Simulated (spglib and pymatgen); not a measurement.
Space group I4/mmm (No. 139); a = 3.613 Å, b = 3.613 Å, c = 9.962 Å, α = 90.00°, β = 90.00°, γ = 90.00°

| atom | site | symmetry | x | y | z |
|---|---|---|---|---|---|
| Ce | 2b | 4/mmm | 0.0000 | 0.0000 | 0.5000 |
| Co | 4d | -4m2 | 0.0000 | 0.5000 | 0.2500 |
| B | 4e | 4mm | 0.0000 | 0.0000 | 0.1530 |
| C | 2a | 4/mmm | 0.0000 | 0.0000 | 0.0000 |

Problem. List all atoms of the conventional cell.

Solution. 12 atoms, in fractional coordinates:

| atom | x | y | z |
|---|---|---|---|
| Ce | 0.0000 | 0.0000 | 0.5000 |
| Ce | 0.5000 | 0.5000 | 0.0000 |
| Co | 0.0000 | 0.5000 | 0.2500 |
| Co | 0.0000 | 0.5000 | 0.7500 |
| Co | 0.5000 | 0.0000 | 0.2500 |
| Co | 0.5000 | 0.0000 | 0.7500 |
| B | 0.0000 | 0.0000 | 0.1530 |
| B | 0.0000 | 0.0000 | 0.8470 |
| B | 0.5000 | 0.5000 | 0.3470 |
| B | 0.5000 | 0.5000 | 0.6530 |
| C | 0.0000 | 0.0000 | 0.0000 |
| C | 0.5000 | 0.5000 | 0.5000 |

Coordinates from mp-1025095 of the Materials Project (computed, not measured). By spglib and pymatgen, symprec 0.01 Å.
